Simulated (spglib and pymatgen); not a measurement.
```yaml
crystal:
  lattice:
    - [4.12163, 0.00000, 0.00000]
    - [0.00000, 4.12163, 0.00000]
    - [0.00000, 0.00000, 4.12163]
  atoms:
    - { symbol: Ag, position: [0.50000, 0.50000, 0.50000] }
    - { symbol: Au, position: [0.50000, 0.00000, 0.00000] }
    - { symbol: Au, position: [0.00000, 0.50000, 0.00000] }
    - { symbol: Au, position: [0.00000, 0.00000, 0.50000] }
```

### Question
Compute the reciprocal basis b1, b2, b3 (a_i·b_j = 2π δ_ij).

### Answer
rows in 1/Å:
```
1.5244  0.0000  0.0000
0.0000  1.5244  0.0000
0.0000  0.0000  1.5244
```

Zone volume 3.543 Å⁻³.

### Question
Reduce the Γ-centred 12×12×12 Monkhorst–Pack mesh by symmetry and time reversal: how many points are left?

### Answer
84 of 1728.

Structure: Materials Project mp-863750, relaxed with DFT. (spglib and pymatgen; tolerance 0.01 Å.)
